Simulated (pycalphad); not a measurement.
Effect of Fe content in Al-Fe-Cu

Computed with pycalphad from the COST 507 light-alloy database (1999), at 1 atm. The database dates from 1999; later assessments differ in places, in temperatures and in the compounds included. The system is extrapolated from its subsystems; higher-order compounds may be missing. Amounts are mole fractions of atoms.

**Question.** One of these alloys has its liquidus at 981 °C, its solidus at 548 °C, and holds fcc 0.57, AL13FE4 0.30, ALCU_THETA 0.13 at 352 °C. Which?
A) Al-14Fe-4.49Cu (at.%)
B) Al-3.5Fe-4.49Cu (at.%)
C) Al-7Fe-4.49Cu (at.%)
D) Al-10.5Fe-4.49Cu (at.%)

**Answer.** C, Al-7Fe-4.49Cu (at.%). The others: Al-3.5Fe-4.49Cu (at.%), liquidus 870, solidus 548; Al-10.5Fe-4.49Cu (at.%), liquidus 1049, solidus 548; Al-14Fe-4.49Cu (at.%), liquidus 1092, solidus 548

Database names, with the compositions (at.%) that they take in these runs: AL13FE4: Al 76 Fe 24; ALCU_THETA: Al 67 Cu 32.
